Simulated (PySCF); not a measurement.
CH6AlAsO (SMILES C[O][AlH][AsH2]), singlet, at a GFN2-xTB geometry (such geometries of metal compounds can be far from the true shape). Base run: M062X/6-31G in PySCF.

Here is a job for PySCF.
```python
from pyscf import gto, scf, dft, solvent

mol = gto.Mole()
mol.atom = '''
    Al   -1.012632   -0.163145    0.177667
    As    0.963904    1.192136    0.342202
    H     1.438531    0.067973    1.246151
    H     0.315007    1.842895    1.541498
    H    -2.370089    0.164340    0.854183
    O    -1.004572   -1.604837   -0.629758
    C    -1.101892   -2.830840   -1.296803
    H    -1.019005   -2.674224   -2.374817
    H    -0.298347   -3.495823   -0.971158
    H    -2.062775   -3.301018   -1.079315
'''
mol.basis = '6-31g'
mol.charge = 0
mol.spin = 0
mol.verbose = 3
mol.build()

mf = dft.RKS(mol)
mf.xc = 'm062x'
mf.kernel()
```

Each row names what was changed in the base input (with any setting that the change needs).

| change | ΔE vs base (kcal/mol) | dipole (D) | HOMO-LUMO gap (eV) |
|---|---|---|---|
| base | 0.000 | 1.54 | 7.80 |
| model = COSMO; solvent = n-hexane | -1.76 | 1.66 | 7.93 |
| model = IEF-PCM; solvent = chloroform | … | … | … |
| model = IEF-PCM; solvent = n-hexane; vdw_scale = 1.1 | -2.59 | 1.68 | 7.95 |
| model = IEF-PCM; solvent = n-hexane; lebedev_order = 11 | -1.63 | 1.67 | 7.92 |
| model = IEF-PCM; solvent = dichloromethane | -4.19 | 1.86 | 8.11 |
| model = IEF-PCM; solvent = n-hexane; vdw_scale = 1.0 | … | 1.68 | … |
| model = SS(V)PE; solvent = n-hexane | -1.67 | 1.67 | 7.92 |
| model = ddCOSMO; solvent = n-hexane | -1.45 | 1.66 | 7.92 |
| model = C-PCM; solvent = n-hexane | … | … | … |
| model = IEF-PCM; solvent = acetonitrile | -4.91 | 1.92 | 8.17 |
| model = IEF-PCM; solvent = n-hexane; lebedev_order = 41 | -1.69 | 1.67 | 7.93 |

Problem. Fill in the missing entries.

Solution. 
- model = IEF-PCM; solvent = chloroform, ΔE vs base (kcal/mol): -3.45
- model = IEF-PCM; solvent = chloroform, dipole (D): 1.80
- model = IEF-PCM; solvent = chloroform, HOMO-LUMO gap (eV): 8.06
- model = IEF-PCM; solvent = n-hexane; vdw_scale = 1.0, ΔE vs base (kcal/mol): -4.25
- model = IEF-PCM; solvent = n-hexane; vdw_scale = 1.0, HOMO-LUMO gap (eV): 7.98
- model = C-PCM; solvent = n-hexane, ΔE vs base (kcal/mol): -2.25
- model = C-PCM; solvent = n-hexane, dipole (D): 1.69
- model = C-PCM; solvent = n-hexane, HOMO-LUMO gap (eV): 7.96

The base is the gas phase, so ΔE is the electrostatic part of solvation at a fixed geometry, without cavity and dispersion terms.
